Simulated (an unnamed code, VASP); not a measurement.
**TaZn (linear Ta-Zn chain) in two plane-wave programs**

Wanted: the spread between two codes on one cell, functional and k mesh. The structure shown is the end of the unnamed-code relaxation below.

Method: plane waves, with VASP 6.6.1 beside it; PBE, in the unnamed code.

**1. Set-up**

The cell holds 2 atoms: 1 Ta and 1 Zn. Cell: a = 7.500 Å, b = 7.500 Å, c = 5.393 Å, α = 90.0°, β = 90.0°, γ = 90.0°. Vacuum lies along a and b. The structure's axis is c.

**2. The unnamed code: relaxation, PBE**

The unnamed code runs on its default PAW (the set named soft_2) files.

This run makes the geometry at which the two programs are then compared.

The input, input.yaml:

```yaml
crystal:
  lattice:
    - [7.5, 0.0, 0.0]
    - [0.0, 7.5, 0.0]
    - [0.0, 0.0, 5.6648]
  atoms:
    - { symbol: Ta, position: [0.5, 0.5, 0.0], spin: 2.0 }
    - { symbol: Zn, position: [0.5, 0.5, 0.5], spin: 0.5 }
magnetization:
  spin_polarized: true
kpoints:
  mp_grid: { grid: [1, 1, 15] }
scf:
  occupations: { method: fermi_dirac, width: 0.05 }
hamiltonian:
  xc: pbe
relax:
  cell: { fix: [a, b, alpha, beta, gamma] }
  max_steps: 60
```

Started as:

```
$ dft run input.yaml --threads 4 --pin off --max-ram 8192MiB --backend cpu --events-out ev --progress --plain --runs-dir out
```

Numbers of over 12 decimals in the logs are rounded to 6 here.

What it wrote:

```text
Engine: dft, x86_64-unknown-linux-gnu
Pseudopotentials: kind: paw
Pseudopotential: Ta, paw, valence charge 13, recommended cutoff 420 eV (normal), Ta.paw
Pseudopotential: Zn, paw, valence charge 12, recommended cutoff 420 eV (normal), Zn.paw
Functional definition: PBE
  parameter kappa = 0.804
  parameter beta = 0.066725
  exchange = pbe_x(kappa = kappa, mu = beta*pi^2/3)
  correlation = pbe_c(beta = beta)
Crystal: 2 atoms, lattice volume = 318.645 Å³
Basis set: ecut = 420 eV, 6227 PW (Γ), exchange–correlation on 108×108×80 points (8 copies of the dense FFT grid, shifted against one another)
Bands: 18, of which v1, the nominal top of the filled ones, is band 13 counted from 1 (12 counted from 0)
Symmetry: 16 space group operations
Space group: P4/mmm (ITA 123), of the structure as read, at distance tolerance 6.8e-5 Å
Magnetic group: BNS 123.339 (UNI 999), of the structure as read, at distance tolerance 6.8e-5 Å
k-points: 8 of 15
Non-local potential: Ta, projectors of the file, l = 0: 3, l = 1: 2, l = 2: 2, l = 3: 1
Non-local potential: Zn, projectors of the file, l = 0: 2, l = 1: 2, l = 2: 3, l = 3: 1
PAW form: soft (Blöchl's): semilocal exchange-correlation on the pseudo side does not see the compensation charge
PAW one-centre angular grid: Ta, 590 points (default); XC on 64 Gauss nodes
PAW one-centre angular grid: Zn, 590 points (default); XC on 64 Gauss nodes
Initial density: superposition of atomic densities (neutral atoms: chi_scale 0, normalization atom)
Starting moments: Σ|m| = 2.5 μB on 2 of 2 sites
Initial wavefunctions: pseudopotential atomic-orbital guess
Functional: x = pbe(κ = 0.804, μ = 0.219515), c = pbe(β = 0.066725)
iter 1 solved again at ethr=1.69e-3 eV; its pass at ethr=3.10e-3 eV (dr2=4.23e-1 eV) is discarded
SCF iter   1: F=—  HF=-13243.069432 eV  |F-HF|=—  |Δ(HF+E_count)|=         —  Δρ=1.68e-2 (↑1.68e-2 ↓1.16e-2)  dr2=4.31e-1  dr2_m=5.19e-1  M=3.034 μB ∫|m|=3.034 μB  β_m=0.30  ethr=1.69e-3  ⟨swp⟩=1.0  Hψ=1766  notcnv=0
Mixer restart at iter 1: flushing history
preconditioner: auto → LDOS  [metal: Δε(μ)=0.003 eV  Ē_g=5.486 eV  σ=0.050 eV  W_gap=0.02  n_scr=30 (ndim 8)  ℏωp=8.6 eV  f_vac=0.627  D(μ)=14.67/eV (n_scr^D=136)]
spin=Collinear: LDOS preconditioning applied to the charge; magnetization (m = ρ↑ − ρ↓) channel mixes plain (no charge-response kernel on spin).
SCF iter   2: F=—  HF=-13243.219354 eV  |F-HF|=—  |Δ(HF+E_count)|=   1.50e-1  Δρ=1.19e-2 (↑1.19e-2 ↓1.02e-2)  dr2=2.28e-1  dr2_m=3.12e-1  M=3.298 μB ∫|m|=3.298 μB  β_m=0.65  ethr=1.69e-3  ⟨swp⟩=1.9  Hψ=397  notcnv=0
SCF iter   3: F=—  HF=-13243.740197 eV  |F-HF|=—  |Δ(HF+E_count)|=         —  Δρ=6.36e-3 (↑6.36e-3 ↓3.37e-3)  dr2=1.39e-1  dr2_m=2.96e-2  M=3.930 μB ∫|m|=3.930 μB  β_m=0.65  ethr=9.12e-4  ⟨swp⟩=2.2  Hψ=651  notcnv=0
Mixer restart at iter 3: flushing history
SCF iter   4: F=—  HF=-13243.793292 eV  |F-HF|=—  |Δ(HF+E_count)|=   5.31e-2  Δρ=3.50e-3 (↑3.44e-3 ↓3.50e-3)  dr2=8.32e-2  dr2_m=4.51e-3  M=3.941 μB ∫|m|=3.941 μB  β_m=0.56  ethr=5.57e-4  ⟨swp⟩=2.4  Hψ=563  notcnv=0
SCF iter   5: F=—  HF=-13243.773047 eV  |F-HF|=—  |Δ(HF+E_count)|=   2.02e-2  Δρ=1.70e-3 (↑1.70e-3 ↓1.05e-3)  dr2=1.30e-2  dr2_m=2.50e-3  M=3.945 μB ∫|m|=3.945 μB  β_m=0.69  ethr=3.33e-4  ⟨swp⟩=2.0  Hψ=635  notcnv=0  defer=5
SCF iter   6: F=—  HF=-13243.786773 eV  |F-HF|=—  |Δ(HF+E_count)|=   1.37e-2  Δρ=4.29e-4 (↑3.80e-4 ↓4.29e-4)  dr2=1.65e-3  dr2_m=1.37e-4  M=3.964 μB ∫|m|=3.964 μB  β_m=0.79  ethr=5.20e-5  ⟨swp⟩=2.0  Hψ=507  notcnv=0  defer=5
SCF iter   7: F=—  HF=-13243.788921 eV  |F-HF|=—  |Δ(HF+E_count)|=   2.15e-3  Δρ=1.93e-4 (↑1.93e-4 ↓1.02e-4)  dr2=1.07e-4  dr2_m=3.24e-5  M=3.968 μB ∫|m|=3.968 μB  β_m=0.90  ethr=6.59e-6  ⟨swp⟩=2.5  Hψ=504  notcnv=0  defer=5
SCF iter   8: F=—  HF=-13243.789153 eV  |F-HF|=—  |Δ(HF+E_count)|=   2.33e-4  Δρ=7.59e-5 (↑7.59e-5 ↓3.06e-5)  dr2=9.03e-6  dr2_m=6.14e-6  M=3.967 μB ∫|m|=3.967 μB  β_m=0.95  ethr=4.28e-7  ⟨swp⟩=2.0  Hψ=525  notcnv=0  defer=5
SCF iter   9: F=—  HF=-13243.789171 eV  |F-HF|=—  |Δ(HF+E_count)|=   1.72e-5  Δρ=4.40e-5 (↑4.40e-5 ↓7.45e-6)  dr2=3.34e-6  dr2_m=1.64e-6  M=3.967 μB ∫|m|=3.967 μB  β_m=0.97  ethr=3.61e-8  ⟨swp⟩=2.0  Hψ=498  notcnv=0  defer=5
SCF iter  10: F=—  HF=-13243.789177 eV  |F-HF|=—  |Δ(HF+E_count)|=   5.90e-6  Δρ=6.99e-6 (↑6.99e-6 ↓4.68e-6)  dr2=1.25e-7  dr2_m=7.59e-8  M=3.967 μB ∫|m|=3.967 μB  β_m=0.99  ethr=1.33e-8  ⟨swp⟩=2.0  Hψ=498  notcnv=0  defer=5
SCF iter  11: F=—  HF=-13243.789177 eV  |F-HF|=—  |Δ(HF+E_count)|=   2.70e-7  Δρ=9.27e-7 (↑9.27e-7 ↓5.77e-7)  dr2=3.06e-9  dr2_m=7.45e-10  M=3.967 μB ∫|m|=3.967 μB  β_m=0.99  ethr=5.00e-10  ⟨swp⟩=2.0  Hψ=498  notcnv=0  defer=5
SCF iter  12: F=-13243.789177 eV  HF=-13243.789177 eV  |F-HF|=7.09e-11  |Δ(HF+E_count)|=   7.45e-9  Δρ=4.52e-7 (↑4.52e-7 ↓1.65e-7)  dr2=5.39e-10  dr2_m=1.42e-10  M=3.967 μB ∫|m|=3.967 μB  ethr=1.22e-11  ⟨swp⟩=1.8  Hψ=866  notcnv=0
[...]
SCF iter   4: F=—  HF=-13243.853723 eV  |F-HF|=—  |Δ(HF+E_count)|=   7.70e-4  Δρ=2.30e-4 (↑2.30e-4 ↓1.62e-4)  dr2=6.39e-5  dr2_m=8.11e-5  M=4.100 μB ∫|m|=4.100 μB  β_m=0.76  ethr=1.24e-6  ⟨swp⟩=2.0  Hψ=455  notcnv=0
SCF iter   5: F=—  HF=-13243.854170 eV  |F-HF|=—  |Δ(HF+E_count)|=   4.47e-4  Δρ=1.31e-4 (↑1.31e-4 ↓5.55e-5)  dr2=2.43e-5  dr2_m=1.77e-5  M=4.120 μB ∫|m|=4.120 μB  β_m=0.73  ethr=1.98e-7  ⟨swp⟩=2.1  Hψ=499  notcnv=0
SCF iter   6: F=—  HF=-13243.854254 eV  |F-HF|=—  |Δ(HF+E_count)|=   8.43e-5  Δρ=6.54e-5 (↑6.54e-5 ↓1.68e-5)  dr2=9.99e-6  dr2_m=3.33e-6  M=4.129 μB ∫|m|=4.129 μB  β_m=0.86  ethr=7.50e-8  ⟨swp⟩=2.0  Hψ=497  notcnv=0  defer=1
SCF iter   7: F=—  HF=-13243.854266 eV  |F-HF|=—  |Δ(HF+E_count)|=   1.16e-5  Δρ=1.48e-5 (↑1.48e-5 ↓9.53e-6)  dr2=4.31e-7  dr2_m=2.61e-7  M=4.133 μB ∫|m|=4.133 μB  β_m=0.91  ethr=3.09e-8  ⟨swp⟩=2.0  Hψ=497  notcnv=0  defer=2
SCF iter   8: F=—  HF=-13243.854268 eV  |F-HF|=—  |Δ(HF+E_count)|=   2.01e-6  Δρ=2.78e-6 (↑2.78e-6 ↓1.41e-6)  dr2=5.10e-8  dr2_m=3.52e-9  M=4.132 μB ∫|m|=4.132 μB  β_m=0.95  ethr=1.33e-9  ⟨swp⟩=2.8  Hψ=612  notcnv=0  defer=1
SCF iter   9: F=-13243.854268 eV  HF=-13243.854268 eV  |F-HF|=7.48e-9  |Δ(HF+E_count)|=   8.54e-8  Δρ=1.54e-6 (↑1.54e-6 ↓3.75e-7)  dr2=5.32e-9  dr2_m=1.62e-9  M=4.132 μB ∫|m|=4.132 μB  ethr=1.58e-10  ⟨swp⟩=2.6  Hψ=1082  notcnv=0
SCF 3 converged in 9 iterations: F = -13243.854268 eV  dr2 = 5.32e-9
relax step   3: F+E_penalty+E_count = -13243.85426767 eV  Δ(F+E_penalty+E_count) = -1.724e-2 eV  max|allowed force component| = 4.102e-29 eV/Å  Δτ_max = 0.0000 Å  P = -0.034 GPa  Ω = 300.924 Å³  energy of the carried Pulay correction = +6.668e-4 eV  fix = [a, b, alpha, beta, gamma]  reactions: a -0.165, b -0.165 GPa  (9 SCF iters, dr2 threshold 2.00e-7 eV, accepted)
[...]
relax step   4: F+E_penalty+E_count = -13243.85564865 eV  Δ(F+E_penalty+E_count) = -1.381e-3 eV  max|allowed force component| = 5.049e-29 eV/Å  Δτ_max = 0.0000 Å  P = -0.121 GPa  Ω = 303.360 Å³  energy of the carried Pulay correction = +5.727e-4 eV  fix = [a, b, alpha, beta, gamma]  reactions: a -0.167, b -0.167 GPa  (8 SCF iters, dr2 threshold 1.30e-7 eV, accepted)
[...]
relax step   5: F+E_penalty+E_count = -13243.85512114 eV  Δ(F+E_penalty+E_count) = +5.275e-4 eV  max|allowed force component| = 1.767e-28 eV/Å  Δτ_max = 0.0000 Å  P = -0.122 GPa  Ω = 303.360 Å³  fix = [a, b, alpha, beta, gamma]  reactions: a -0.167, b -0.167 GPa  stress off target by 3.09e-2 GPa on what of the cell is left free  SCF on the basis re-selected at this cell (its energy is not comparable with the rows above)  (7 SCF iters)
basis re-selected at this cell: Δ(F+E_penalty+E_count) = +5.275e-4 eV, ΔP = -0.001 GPa vs the last step (what re-selecting the basis moved, of the pressure what is left beyond the Pulay correction that the steps carried, after the strain that the cell walked since its last selection, with what the two solves' SCF thresholds leave and, on support functions, any second-order correction that the steps lacked; it is no m [...]
SCF converged after 7 iterations
Magnetization: 4.1037 μB (14.5519 up, 10.4481 down)
Absolute magnetization: 4.1053 μB (∫|ρ↑−ρ↓|, with the PAW one-centre terms)
Spin contamination: 0.0060 ħ² per cell (⟨S²⟩ above its minimum at these occupations)
Per-site moments (μB) at R_I (Å): [(2.048509, 1.112320), (0.112384, 1.112320)]
Free energy (F): -13243.855121 eV
Harris-Foulkes:  -13243.855121 eV  (|F-HF|=1.09e-11)
Internal energy: -13243.815202 eV  (E = F + TS)
E sigma→0 (E₀):  -13243.835161 eV
Entropy (-TS):   -0.039919 eV (-19.960 meV/atom)
Fermi energy:    -1.524193 eV
--- Per-component energies (eV) ---
  E_band       = -460.334950
  E_kinetic    = 493.160624
  E_local      = -5405.834983  (includes V_loc(G=0)·N_el)
  E_nonlocal   = 626.047055
  E_hartree    = 2288.532918
  E_xc         = -350.157477
  E_vxc        = -248.267034  (∫ρ·V_xc dr)
  E_paw        = -10220.318787  (= ΣΔE_a)
  E_vpaw       = -502.506124  (= ΣTr[D̂ρ^β])
  E_aug_tail   = -0.000208  (compensation charges beyond the density's cutoff)
  E_ewald      = -675.244345
  E_smearing   = -0.039919  (= −TS)
  E_closure    = -0.000000  (closes the sum)
  Σ components = -13243.855121   (vs F -13243.855121, Δ=0.00e0)
--- Forces (eV/Å), atoms counted from 1 ---
  atom   1  Ta    -0.00000000     0.00000000     0.00000000
  atom   2  Zn    -0.00000000     0.00000000     0.00000000
  max |Σ_I F_I| component: 4.54e-28 eV/Å
--- Stress (GPa, compression-positive) ---
       -0.167339       0.000000       0.000000
        0.000000      -0.167339       0.000000
        0.000000       0.000000      -0.030873
  P = ⅓ Tr σ = -0.1219 GPa (-1.219 kbar)
--- Relaxed structure (4 steps of the walk, 4 accepted, 1 SCFs on fresh bases) ---
  F+E_penalty+E_count = -13243.85512114 eV   max|allowed force component| = 1.767e-28 eV/Å   (the final SCF, on the basis selected at the relaxed cell)
  cell:  # Å, volume = 303.3599 Å³
    - [7.5, 0.0, 0.0]
    - [0.0, 7.5, 0.0]
    - [0.0, 0.0, 5.393065]
  atoms:
    - { symbol: Ta, position: [0.500000, 0.500000, 0.0] }
    - { symbol: Zn, position: [0.500000, 0.500000, 0.500000] }
```

It took 8.1 s on 4 threads of AMD EPYC 7B13 (Zen 3), shared host; peak memory 0.69 GiB.

The column dr2 measures how far the density is from self-consistency, as an energy; F and HF (Harris–Foulkes) agree once it is small.

**3. VASP: single point, PBE**

The same cell, functional, mesh and smearing now go to VASP, with its own data sets.

Lines of VASP's logs that name or quote its potential files are left out.

The input, INCAR:

```
SYSTEM = TaZn
PREC = Accurate
ENCUT = 500
EDIFF = 1E-06
NELM = 200
ISMEAR = -1
SIGMA = 0.05
LREAL = .FALSE.
ALGO = Normal
GGA = PE
NBANDS = 20
ISPIN = 2
MAGMOM = 2.05 0.11
LASPH = .TRUE.
LMAXMIX = 4
LORBIT = 11
LWAVE = .FALSE.
LCHARG = .FALSE.
ISIF = 2
GGA_COMPAT = .FALSE.
```

The input, POSCAR:

```
TaZn
1.0
    7.5000000000      0.0000000000      0.0000000000
    0.0000000000      7.5000000000      0.0000000000
    0.0000000000      0.0000000000      5.3930654541
Ta Zn
1 1
Direct
    0.5000000000      0.5000000000      0.0000000000
    0.5000000000      0.5000000000      0.5000000000
```

The input, KPOINTS:

```
Automatic mesh
0
Gamma
1 1 15
0 0 0
```

PAW data sets: Ta_pv and Zn (PBE family, release 64).

Started as:

```
$ mpirun -np 1 vasp_std
```

What it wrote:

```text
[banner, memory and clock lines left out]
running    1 mpi-ranks, on    1 nodes
 distrk:  each k-point on    1 cores,    1 groups
 distr:  one band on    1 cores,    1 groups

 POSCAR found type information on POSCAR TaZn
 POSCAR found :  2 types and       2 ions
 LDA part: xc-table for (Slater+PW92), standard interpolation
 POSCAR, INCAR and KPOINTS ok, starting setup
 FFT: planning ... GRIDC
 FFT: planning ... GRID_SOFT
 FFT: planning ... GRID
 WAVECAR not read
 entering main loop
       N       E                     dE             d eps       ncg     rms          rms(c)
DAV:   1     0.900023843014E+02    0.90002E+02   -0.95260E+03   840   0.806E+02
DAV:   2     0.954600536057E+00   -0.89048E+02   -0.87833E+02   772   0.187E+02
DAV:   3    -0.512575431933E+01   -0.60804E+01   -0.54611E+01   864   0.403E+01
DAV:   4    -0.537951464001E+01   -0.25376E+00   -0.24320E+00   736   0.556E+00
DAV:   5    -0.538673288413E+01   -0.72182E-02   -0.72052E-02   816   0.919E-01    0.697E+00
DAV:   6    -0.492537452365E+01    0.46136E+00   -0.21374E+00   680   0.650E+00    0.592E+00
DAV:   7    -0.516993482151E+01   -0.24456E+00   -0.32976E-01   648   0.306E+00    0.273E+00
DAV:   8    -0.533205750754E+01   -0.16212E+00   -0.20937E-01   672   0.179E+00    0.192E+00
DAV:   9    -0.543342416725E+01   -0.10137E+00   -0.90093E-02   704   0.116E+00    0.125E+00
DAV:  10    -0.548501572271E+01   -0.51592E-01   -0.25882E-02   656   0.854E-01    0.743E-01
DAV:  11    -0.550793943410E+01   -0.22924E-01   -0.21194E-02   680   0.559E-01    0.326E-01
DAV:  12    -0.551267549056E+01   -0.47361E-02   -0.47193E-03   648   0.318E-01    0.189E-01
DAV:  13    -0.551283093077E+01   -0.15544E-03   -0.81825E-04   660   0.134E-01    0.130E-01
DAV:  14    -0.551281331600E+01    0.17615E-04   -0.58443E-04   752   0.864E-02    0.407E-02
DAV:  15    -0.551288421724E+01   -0.70901E-04   -0.99705E-05   676   0.417E-02    0.314E-02
DAV:  16    -0.551292412542E+01   -0.39908E-04   -0.61838E-05   648   0.290E-02    0.163E-02
DAV:  17    -0.551293036827E+01   -0.62428E-05   -0.20571E-05   656   0.207E-02    0.997E-03
DAV:  18    -0.551293079913E+01   -0.43086E-06   -0.52989E-06   528   0.949E-03
   1 F= -.55129308E+01 E0= -.54921210E+01  d E =-.416195E-01  mag=     4.1042
```

OUTCAR, selected parts (step 3):

```text
ion  position               nearest neighbor table
   1  0.500  0.500  0.000-   2 2.70   2 2.70
   2  0.500  0.500  0.500-   1 2.70   1 2.70

  LATTYP: Found a simple tetragonal cell.
 ALAT       =     7.5000000000
 C/A-ratio  =     0.7190753939

 Subroutine GETGRP returns: Found 16 space group operations
 (whereof 16 operations were pure point group operations)

The static configuration has the point symmetry D_4h.

 Found      8 irreducible k-points:

   k-points           NKPTS =      8   k-points in BZ     NKDIM =      8   number of bands    NBANDS=     20

   dimension x,y,z NGX =    56 NGY =   56 NGZ =   40
   dimension x,y,z NGXF=   112 NGYF=  112 NGZF=   80

   ENCUT  =  500.0 eV  36.75 Ry    6.06 a.u.  13.67 13.67  9.83*2*pi/ulx,y,z

   NELECT =      23.0000    total number of electrons

 k-points in reciprocal lattice and weights: Automatic mesh
   0.00000000  0.00000000  0.00000000       0.067
   0.00000000  0.00000000  0.06666667       0.133
   0.00000000  0.00000000  0.13333333       0.133
   0.00000000  0.00000000  0.20000000       0.133
   0.00000000  0.00000000  0.26666667       0.133
   0.00000000  0.00000000  0.33333333       0.133
   0.00000000  0.00000000  0.40000000       0.133
   0.00000000  0.00000000  0.46666667       0.133

 average (electrostatic) potential at core
       1 -45.6457       2 -42.0975

 E-fermi :  -2.7133

 spin component 1
 k-point     1 :       0.0000    0.0000    0.0000
  band No.  band energies     occupation
    ...
      7      -9.5638      1.00000
      8      -9.5633      1.00000
      9      -7.3141      1.00000
     10      -3.5787      1.00000
     11      -3.1019      0.99958
     12      -2.7081      0.47439
     13      -2.7081      0.47428
     14      -2.6392      0.18512
     15      -1.6617      0.00000
     16      -1.6617      0.00000
    ...

 k-point     2 :       0.0000    0.0000    0.0667
  band No.  band energies     occupation
    ...
      9      -7.2895      1.00000
     10      -3.5905      1.00000
     11      -3.1008      0.99957
     12      -2.7670      0.74544
     13      -2.7670      0.74535
     14      -2.6383      0.18241
     15      -1.5818      0.00000
     16      -1.5818      0.00000
     17      -1.5270      0.00000
     18       0.4630      0.00000
    ...

 k-point     3 :       0.0000    0.0000    0.1333
  band No.  band energies     occupation
    ...
      9      -7.2144      1.00000
     10      -3.6344      1.00000
     11      -3.0977      0.99954
     12      -2.9032      0.97809
     13      -2.9032      0.97808
     14      -2.6357      0.17493
     15      -2.0351      0.00000
     16      -1.3826      0.00000
     17      -1.3826      0.00000
     18       0.5463      0.00000
    ...

 k-point     4 :       0.0000    0.0000    0.2000
  band No.  band energies     occupation
    ...
      9      -7.0853      1.00000
     10      -3.7472      1.00000
     11      -3.0931      0.99950
     12      -3.0594      0.99902
     13      -3.0594      0.99902
     14      -2.6319      0.16429
     15      -2.5706      0.05454
     16      -1.1220      0.00000
     17      -1.1220      0.00000
     18       0.6491      0.00000
    ...

 k-point     5 :       0.0000    0.0000    0.2667
  band No.  band energies     occupation
    ...
     10      -4.0113      1.00000
     11      -3.2042      0.99995
     12      -3.2042      0.99995
     13      -3.0878      0.99944
     14      -2.9626      0.99322
     15      -2.6276      0.15271
     16      -0.8339      0.00000
     17      -0.8339      0.00000
     18       0.7802      0.00000
     19       2.0602      0.00000
    ...

 k-point     6 :       0.0000    0.0000    0.3333
  band No.  band energies     occupation
    ...
     10      -4.4480      1.00000
     11      -3.3220      0.99999
     12      -3.3220      0.99999
     13      -3.1519      0.99985
     14      -3.0827      0.99938
     15      -2.6234      0.14223
     16      -0.5415      0.00000
     17      -0.5415      0.00000
     18       0.9453      0.00000
     19       1.8549      0.00000
    ...

  Total       -0.3225954     -0.3225954     -0.0201208      0.0000000     -0.0000000     -0.0000000
  in kB       -1.7037682     -1.7037682     -0.1062669      0.0000000     -0.0000000     -0.0000000
  external PRESSURE =      -1.1712678 kB  Pullay stress =       0.0000000 kB

  energy-cutoff  :      500.00
  volume of cell :      303.36
      direct lattice vectors                 reciprocal lattice vectors
     7.500000000  0.000000000  0.000000000     0.133333333  0.000000000  0.000000000
     0.000000000  7.500000000  0.000000000     0.000000000  0.133333333  0.000000000
     0.000000000  0.000000000  5.393065454     0.000000000  0.000000000  0.185423301

 POSITION                                       TOTAL-FORCE (eV/Angst)
 -----------------------------------------------------------------------------------
      3.75000      3.75000      0.00000         0.000000      0.000000      0.000000
      3.75000      3.75000      2.69653         0.000000      0.000000      0.000000
 -----------------------------------------------------------------------------------
    total drift:                                0.000000      0.000000      0.000000

  FREE ENERGIE OF THE ION-ELECTRON SYSTEM (eV)
  ---------------------------------------------------
  free  energy   TOTEN  =        -5.5129307991 eV

  energy  without entropy=       -5.4713112651  energy(sigma->0) =       -5.49212103

 total charge
# of ion       s       p       d       tot
------------------------------------------
    1        0.376   5.950   2.337   8.663
    2        0.780   0.216   9.714  10.710
--------------------------------------------------
tot          1.156   6.166  12.052  19.373

 magnetization (x)
# of ion       s       p       d       tot
------------------------------------------
    1        0.109   0.012   2.217   2.338
    2        0.002   0.095   0.011   0.108
--------------------------------------------------
tot          0.111   0.107   2.228   2.446

[... 6 further parts left out ...]
```

**4. Comparison**

Known differences besides the potentials themselves: VASP starts from the moments at which the unnamed code ended; the data sets hold 25 valence electrons in the unnamed code (on its default PAW (the set named soft_2) files) and 23 in VASP; the cutoff is 420 eV in the unnamed code and 500 eV in VASP; the unnamed code's pressure holds a Pulay correction, VASP's none; site moments are counted in spheres of each program's own size. Total energies have different zeros and are not compared.

Both answers:

| quantity | unnamed code | VASP | difference |
| --- | --- | --- | --- |
| pressure (GPa) | -0.12 | -0.12 | 0.00 |
| total moment (μB) | 4.10 | 4.10 | 0.00 |
| moment on Ta1 (μB) | 2.05 | 2.34 | -0.29 |
| moment on Zn2 (μB) | 0.11 | 0.11 | 0.00 |

**5. Results**

```yaml
difference_in_total_moment_single_point_pbe: -4.6e-4 μB
```

The difference in total moment is -4.6e-4 μB (single point, PBE). The data sets hold unlike numbers of valence electrons (25 in the unnamed code and 23 in VASP), so part of the differences may come from the potentials. Such differences can come from data sets, numerical settings and the points named under the comparisons, not from the functional's error against experiment.

[Lines on the potential files, build, host, timing and source positions are cut from VASP's logs without a mark.]

[Logs are printed without paths, hosts, clocks, repeated set-up lines and the standing remarks that a program may print on its own settings, such as how far it seeks lower states.]

[Hosts, paths, dates, database ids (printed as entryN), source tags and the programs' standing remarks are cut or masked in the printed files.]

[VASP runs that did not converge can be left out without a line of their own.]
